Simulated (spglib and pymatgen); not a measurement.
Space group P6₃/mmc (No. 194); a = 6.2497 Å, b = 6.2497 Å, c = 5.8855 Å, α = 90.00°, β = 90.00°, γ = 120.00°

```json
[
 {"atom": "Ce", "site": "2c", "symmetry": "-6m2", "x": "0.3333", "y": "0.6667", "z": "0.2500"},
 {"atom": "Ti", "site": "2a", "symmetry": "-3m.", "x": "0.0000", "y": "0.0000", "z": "0.0000"},
 {"atom": "Ge", "site": "6h", "symmetry": "mm2", "x": "0.3958", "y": "0.1979", "z": "0.2500"}
]
```

**Question.** List all atoms of the conventional cell.

**Answer.** 10 atoms, in fractional coordinates:

```
atom       x       y       z
----  ------  ------  ------
Ce    0.3333  0.6667  0.2500
Ce    0.6667  0.3333  0.7500
Ti    0.0000  0.0000  0.0000
Ti    0.0000  0.0000  0.5000
Ge    0.1979  0.3958  0.7500
Ge    0.1979  0.8021  0.7500
Ge    0.3958  0.1979  0.2500
Ge    0.6042  0.8021  0.7500
Ge    0.8021  0.1979  0.2500
Ge    0.8021  0.6042  0.2500
```

The structure is the DFT-relaxed one (GGA, GGA+U or r2SCAN) of Materials Project entry mp-1205531. Worked out with spglib and pymatgen to 0.01 Å.
